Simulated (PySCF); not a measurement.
Computed with PBE0-D4/def2-TZVP (PySCF). Isolated molecules, 0 K electronic values unless said otherwise. One relaxed conformer stands for a flexible species; it need not be the lowest. Delta-SCF ions had no search for a lower state. Excitations are Tamm–Dancoff values on a coarser integration grid. The basis has no diffuse functions, so Rydberg states are missing or too high.

Reference species (SMILES): `CO[SiH2]O` (C–O–Si–O torsion -164°, O–Si–O–H torsion 56°) (neutral, multiplicity 1).

The S1–T1 gap (TDA) is 0.32 eV, the S1 oscillator strength is 0.004 and the T1 excitation (TDA) is 7.03 eV. The vertical ionisation energy (Delta-SCF) is 10.36 eV.

Changed species: `NC(=O)[SiH2]O` (O–C–Si–O torsion 0°, C–Si–O–H torsion 0°) (X = carbamoyl; the reference has X = methoxy).

Question: Give the shifts of the S1–T1 gap (TDA), S1 oscillator strength, T1 excitation (TDA) and vertical ionisation energy (Delta-SCF).

Answer: the S1–T1 gap (TDA) increases by 0.43 eV, to 0.75 eV; the S1 oscillator strength is nearly the same; the T1 excitation (TDA) decreases by 2.72 eV, to 4.31 eV; the vertical ionisation energy (Delta-SCF) falls by 0.77 eV, to 9.59 eV.
